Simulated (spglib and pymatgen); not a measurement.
Nd2Pt2O7: one structure

Space group Fd-3m, origin choice 1 (No. 227); a = 10.4322 Å, b = 10.4322 Å, c = 10.4322 Å, α = 90.00°, β = 90.00°, γ = 90.00°

```
atom  site  symmetry       x       y       z
----  ----  --------  ------  ------  ------
Nd     16c      .-3m  0.1250  0.1250  0.1250
Pt     16d      .-3m  0.6250  0.6250  0.6250
O       8a      -43m  0.0000  0.0000  0.0000
O      48f      2.mm  0.0000  0.0000  0.2905
```

### Question
Which lines does a powder of this crystal give with Fe Kα radiation (λ = 1.93735 Å)?

### Answer
Simulated powder pattern, Fe Kα, λ = 1.93735 Å (kinematic, ideal powder, no thermal factors, no anomalous dispersion; the 30 strongest lines at most, above 1 %, up to 2θ = 90°):

| 2θ (°) | I/Imax (%) | hkl |
|---|---|---|
| 18.51 | 3.6 | (111) |
| 35.87 | 3.4 | (311) |
| 37.53 | 100 | (222) |
| 43.61 | 36 | (400) |
| 63.37 | 43 | (440) |
| 76.04 | 43 | (622) |
| 80.08 | 11 | (444) |

Structure: Materials Project mp-9765, relaxed with DFT. Worked out with spglib and pymatgen to 0.01 Å.
